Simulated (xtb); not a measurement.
C4H2F3O2 (SMILES O=[C]C=C(O)C(F)(F)F), doublet, from a rough starting geometry; GFN2-xTB run with xtb.

Input for xtb:
```
$ xtb mol.xyz --gfn 2 --uhf 1 --opt vtight --json

# file mol.xyz
11

O      2.37579208    -1.78823757     0.59005743
C      1.78505803    -0.83417094     0.38816471
C      1.16747421     0.26430760    -0.01610412
C     -0.23541054     0.50253849    -0.20559574
O     -0.78929434     1.75635829    -0.52096552
C     -1.21671248    -0.52240725     0.08077504
F     -2.11113568    -0.21621080     1.04272824
F     -1.93772078    -0.81933920    -1.04623488
F     -0.63613917    -1.76513128     0.38423502
H      1.84020958     1.08681830    -0.14009088
H     -0.12980515     2.39565940    -0.54496648
```

The log (banner, timings and long lists left out):

```
   ID    Z sym.   atoms
    1    8 O      1, 5
    2    6 C      2-4, 6
    3    9 F      7-9
    4    1 H      10, 11

           -------------------------------------------------
          |                Calculation Setup                |
           -------------------------------------------------

           -------------------------------------------------
          |                 G F N 2 - x T B                 |
           -------------------------------------------------

          ...................................................
          :                      SETUP                      :
          :.................................................:
          :  # basis functions                  38          :
          :  # atomic orbitals                  38          :
          :  # shells                           20          :
          :  # electrons                        51          :
          :  max. iterations                   250          :
          :  Hamiltonian                  GFN2-xTB          :
          :  restarted?                      false          :
          :  GBSA solvation                  false          :
          :  PC potential                    false          :
          :  electronic temp.          300.0000000     K    :
          :  accuracy                    1.0000000          :
          :  -> integral cutoff          0.2500000E+02      :
          :  -> integral neglect         0.1000000E-07      :
          :  -> SCF convergence          0.1000000E-05 Eh   :
          :  -> wf. convergence          0.1000000E-03 e    :
          :  Broyden damping             0.4000000          :
          :  net charge                          0          :
          :  unpaired electrons                  1          :
          ...................................................

 iter      E             dE          RMSdq      gap      omega  full diag
   1    -31.9680296 -0.319680E+02  0.559E+00    2.24       0.0  T
   2    -32.0349672 -0.669375E-01  0.327E+00    0.85       1.0  T
   3    -32.0433255 -0.835830E-02  0.195E+00    1.73       1.0  T
   4    -32.0522651 -0.893962E-02  0.505E-01    1.03       1.0  T
   5    -32.0553022 -0.303708E-02  0.104E-01    1.27       1.0  T
   6    -32.0553190 -0.168238E-04  0.510E-02    1.25       1.0  T
   7    -32.0553246 -0.560876E-05  0.167E-02    1.26       1.8  T
   8    -32.0553249 -0.262782E-06  0.389E-03    1.26       7.8  T
   9    -32.0553249 -0.232836E-07  0.197E-03    1.26      15.3  T
  10    -32.0553249 -0.149989E-07  0.714E-04    1.26      42.2  T
  11    -32.0553249 -0.729756E-09  0.259E-04    1.26     116.3  T

   *** convergence criteria satisfied after 11 iterations ***

         :::::::::::::::::::::::::::::::::::::::::::::::::::::
         ::                     SUMMARY                     ::
         :::::::::::::::::::::::::::::::::::::::::::::::::::::
         :: total energy             -31.817209254266 Eh    ::
         :: gradient norm              0.116385944270 Eh/a0 ::
         :: HOMO-LUMO gap              1.257686600485 eV    ::
         ::.................................................::
         :: SCC energy               -32.055312914590 Eh    ::
         :: -> isotropic ES            0.073764369498 Eh    ::
         :: -> anisotropic ES          0.001203001412 Eh    ::
         :: -> anisotropic XC         -0.015611673692 Eh    ::
         :: -> dispersion             -0.007135809503 Eh    ::
         :: repulsion energy           0.238103660323 Eh    ::
         :: add. restraining           0.000000000000 Eh    ::
         :: total charge               0.000000000000 e     ::
         :::::::::::::::::::::::::::::::::::::::::::::::::::::

      -----------------------------------------------------------
     |                   =====================                   |
     |                        A N C O P T                        |
     |                   =====================                   |
     |               Approximate Normal Coordinate               |
     |                Rational Function Optimizer                |
      -----------------------------------------------------------
      -----------------------------------------------------------
     |                   =====================                   |
     |                        A N C O P T                        |
     |                   =====================                   |
     |               Approximate Normal Coordinate               |
     |                Rational Function Optimizer                |
      -----------------------------------------------------------

          ...................................................
          :                      SETUP                      :
          :.................................................:
          :   optimization level         verytight          :
          :   max. optcycles                   220          :
          :   ANC micro-cycles                  20          :
          :   degrees of freedom                27          :
          :.................................................:
          :   RF solver                   davidson          :
          :   write xtbopt.log                true          :
          :   linear?                        false          :
          :   energy convergence         0.1000000E-06 Eh   :
          :   grad. convergence          0.2000000E-03 Eh/α :
          :   maxmium RF displ.          1.0000000          :
          :   Hlow (freq-cutoff)         0.1000000E-01      :
          :   Hmax (freq-cutoff)         5.0000000          :
          :   S6 in model hess.         20.0000000          :
          ...................................................

generating ANC from exact Hessian ...
Using Lindh-Hessian (1995)
 Shifting diagonal of input Hessian by    4.7169347119217046E-003
 Lowest  eigenvalues of input Hessian
[...]
 * total energy  :   -31.8269190 Eh     change       -0.1054613E-02 Eh
 * total energy  :   -31.8270530 Eh     change       -0.1340061E-03 Eh
 * total energy  :   -31.8271134 Eh     change       -0.6046594E-04 Eh
 * total energy  :   -31.8271591 Eh     change       -0.4560663E-04 Eh
 * total energy  :   -31.8271858 Eh     change       -0.2672244E-04 Eh
 * total energy  :   -31.8272099 Eh     change       -0.2408283E-04 Eh
 * total energy  :   -31.8272200 Eh     change       -0.1011180E-04 Eh
 * total energy  :   -31.8272260 Eh     change       -0.5989738E-05 Eh
 * total energy  :   -31.8272278 Eh     change       -0.1805639E-05 Eh
 * total energy  :   -31.8272284 Eh     change       -0.5957280E-06 Eh
 * total energy  :   -31.8272285 Eh     change       -0.1691612E-06 Eh
 * total energy  :   -31.8272286 Eh     change       -0.6999305E-07 Eh
   *** GEOMETRY OPTIMIZATION CONVERGED AFTER 15 ITERATIONS ***
         :: total energy             -31.827228600053 Eh    ::
[...]
         ::.................................................::
         :: SCC energy               -32.054791941202 Eh    ::
         :: -> isotropic ES            0.072342031032 Eh    ::
         :: -> anisotropic ES          0.001766551935 Eh    ::
         :: -> anisotropic XC         -0.017592507061 Eh    ::
         :: -> dispersion             -0.007157026858 Eh    ::
         :: repulsion energy           0.227563341149 Eh    ::
         :: add. restraining           0.000000000000 Eh    ::
         :: total charge              -0.000000000000 e     ::
         :::::::::::::::::::::::::::::::::::::::::::::::::::::

           -------------------------------------------------
          |                Property Printout                |
           -------------------------------------------------

    * Orbital Energies and Occupations

         #    Occupation            Energy/Eh            Energy/eV
      -------------------------------------------------------------
         1        2.0000           -0.8834789             -24.0407
       ...           ...                  ...                  ...
        14        2.0000           -0.6110373             -16.6272
        15        2.0000           -0.5947392             -16.1837
        16        2.0000           -0.5591845             -15.2162
        17        2.0000           -0.5508233             -14.9887
        18        2.0000           -0.5489293             -14.9371
        19        2.0000           -0.5475264             -14.8990
        20        2.0000           -0.5417260             -14.7411
        21        2.0000           -0.5354106             -14.5693
        22        2.0000           -0.5343823             -14.5413
        23        2.0000           -0.5305267             -14.4364
        24        2.0000           -0.4984366             -13.5631
        25        2.0000           -0.4569980             -12.4355
        26        1.0000           -0.3313009              -9.0152 (HOMO)
        27                         -0.2958789              -8.0513 (LUMO)
        28                         -0.1905534              -5.1852
        29                         -0.0126816              -0.3451
        30                          0.0141745               0.3857
        31                          0.0774427               2.1073
        32                          0.0924154               2.5147
        33                          0.1124766               3.0606
        34                          0.1442519               3.9253
        35                          0.1911429               5.2013
        36                          0.3317102               9.0263
        37                          0.4482820              12.1984
        38                          1.0722233              29.1767
      -------------------------------------------------------------
                  HL-Gap            0.0354220 Eh            0.9639 eV
             Fermi-level           -0.3538696 Eh           -9.6293 eV

     #   Z          covCN         q      C6AA      α(0)
     1   8 O        0.856    -0.167    17.532     5.614
     2   6 C        1.845     0.248    25.413     8.144
     3   6 C        2.889    -0.116    30.928     9.118
     4   6 C        2.824     0.069    26.440     8.426
     5   8 O        1.659    -0.355    20.001     6.037
     6   6 C        3.332     0.486    17.345     6.605
     7   9 F        0.791    -0.196    11.197     3.953
     8   9 F        0.791    -0.198    11.210     3.955
     9   9 F        0.791    -0.207    11.304     3.972
    10   1 H        0.925     0.111     1.685     2.030
    11   1 H        0.805     0.324     0.653     1.269

 Mol. C6AA /au·bohr⁶  :       1635.579778
 Mol. C8AA /au·bohr⁸  :      37474.116355
 Mol. α(0) /au        :         59.121746

Wiberg/Mayer (AO) data.
largest (>0.10) Wiberg bond orders for each atom

 ---------------------------------------------------------------------------
     #   Z sym  total        # sym  WBO       # sym  WBO       # sym  WBO
 ---------------------------------------------------------------------------
     1   8 O    2.419 --     2 C    2.103     3 C    0.157
     2   6 C    3.826 --     1 O    2.103     3 C    1.504     4 C    0.126
     3   6 C    3.940 --     2 C    1.504     4 C    1.293    10 H    0.901
                             1 O    0.157
     4   6 C    3.686 --     3 C    1.293     5 O    1.135     6 C    0.969
                             2 C    0.126
     5   8 O    2.155 --     4 C    1.135    11 H    0.876
     6   6 C    3.842 --     4 C    0.969     7 F    0.945     9 F    0.944
                             8 F    0.943
     7   9 F    1.081 --     6 C    0.945
     8   9 F    1.079 --     6 C    0.943
     9   9 F    1.078 --     6 C    0.944
    10   1 H    0.988 --     3 C    0.901
    11   1 H    0.895 --     5 O    0.876
 ---------------------------------------------------------------------------

Topologies differ in total number of bonds
Writing topology from bond orders to xtbtopo.mol

molecular dipole:
                 x           y           z       tot (Debye)
 q only:        1.292       1.281      -0.229
   full:        1.501       1.477      -0.264       5.394
molecular quadrupole (traceless):
                xx          xy          yy          xz          yz          zz
 q only:       -3.245       3.244       2.771      -1.066      -0.365       0.473
  q+dip:       -3.640       5.746       3.747      -1.672      -0.592      -0.107
   full:       -3.698       6.300       3.206      -1.860      -0.249       0.492

optimized geometry written to: xtbopt.xyz

           -------------------------------------------------
          | TOTAL ENERGY              -31.827228600053 Eh   |
          | GRADIENT NORM               0.000082656191 Eh/α |
          | HOMO-LUMO GAP               0.963881318043 eV   |
           -------------------------------------------------
```
